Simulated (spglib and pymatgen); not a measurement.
## LaCrO4: a form to analyse

LaCrO4: monoclinic, a = 6.6872 Å, b = 7.2219 Å, c = 8.3438 Å, α = 90.00°, β = 125.36°, γ = 90.00°.

**Question.** Compute d for (2 0 -1) and (3 -1 0) and their interplanar angle.

**Answer.** d(2 0 -1) = 3.267 Å, d(3 -1 0) = 1.763 Å, angle between normals 26.8°; both lie in the zone [-1 -3 -2].

**Question.** Compute d for (3 -1 0) and (031) and their interplanar angle.

**Answer.** d(3 -1 0) = 1.763 Å, d(031) = 2.269 Å, angle between normals 92.5°; both lie in the zone [-1 -3 9].

**Question.** Compute d for (-1 3 3) and (-2 1 3) and their interplanar angle.

**Answer.** d(-1 3 3) = 1.805 Å, d(-2 1 3) = 2.493 Å, angle between normals 36.4°; both lie in the zone [6 -3 5].

Structure: Materials Project mp-18456, relaxed with DFT. (spglib and pymatgen; tolerance 0.01 Å.)
